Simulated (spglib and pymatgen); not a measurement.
Simulated powder pattern, Cu Kα, λ = 1.54184 Å (kinematic, ideal powder, no thermal factors, no anomalous dispersion; the 14 strongest lines at most, above 1 %, up to 2θ = 90°):

```json
[
 {"2θ (°)": "2.71", "I/Imax (%)": "100"},
 {"2θ (°)": "5.43", "I/Imax (%)": "4.0"},
 {"2θ (°)": "10.87", "I/Imax (%)": "5.5"},
 {"2θ (°)": "29.02", "I/Imax (%)": "2.6"},
 {"2θ (°)": "33.48", "I/Imax (%)": "3.3"},
 {"2θ (°)": "34.96", "I/Imax (%)": "4.4"},
 {"2θ (°)": "40.33", "I/Imax (%)": "2.1"},
 {"2θ (°)": "42.37", "I/Imax (%)": "3.4"},
 {"2θ (°)": "51.45", "I/Imax (%)": "1.9"},
 {"2θ (°)": "72.58", "I/Imax (%)": "1.1"}
]
```

Question: Which structure gives this pattern?
(A) Te4MoW, P3m1 (No. 156), a = b = 3.5600 Å, c = 40.1042 Å, α = β = 90.00°, γ = 120.00°
(B) Te6Mo2W, P-6m2 (No. 187), a = b = 3.5524 Å, c = 32.5711 Å, α = β = 90.00°, γ = 120.00°
(C) Te4MoW, P-3m1 (No. 164), a = b = 3.5567 Å, c = 40.1360 Å, α = β = 90.00°, γ = 120.00°
(D) Te4MoW, P3m1 (No. 156), a = b = 3.5622 Å, c = 24.3191 Å, α = β = 90.00°, γ = 120.00°

Answer: B, Te6Mo2W, P-6m2 (No. 187), a = b = 3.5524 Å, c = 32.5711 Å, α = β = 90.00°, γ = 120.00°

Other candidates: Te4MoW, DFT-relaxed, Materials Project mp-1023941; Te4MoW, DFT-relaxed, Materials Project mp-1028594; Te4MoW, DFT-relaxed, Materials Project mp-1029256.

Structure: Materials Project mp-1025649, relaxed with DFT. (spglib and pymatgen; tolerance 0.01 Å.)
